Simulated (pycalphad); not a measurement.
Source of the numbers: pycalphad with the COST 507 light-alloy database (1999); pressure 1 atm. These are 1990s assessments: newer ones move some temperatures and phases. Phase fractions are per mole of atoms.

Question: Give the equilibrium state of Sn-9.22Zr (at.%) at 967 °C.

Answer: 
```
T = 1240.00 K, P = 101325 Pa, N = 1 mol of atoms
G = -110968 J/mol, H = 17441 J/mol, S = 103.56 J/(mol K)  (SER reference)
chemical potentials (J/mol): Sn -99486, Zr -224016
phase             fraction      x(Sn)      x(Zr)
LIQUID              0.9611     0.9176     0.0824
SN2ZR               0.0389     0.6667     0.3333
```

Database names, with the compositions (at.%) that they take in these runs: SN2ZR: Sn 67 Zr 33.
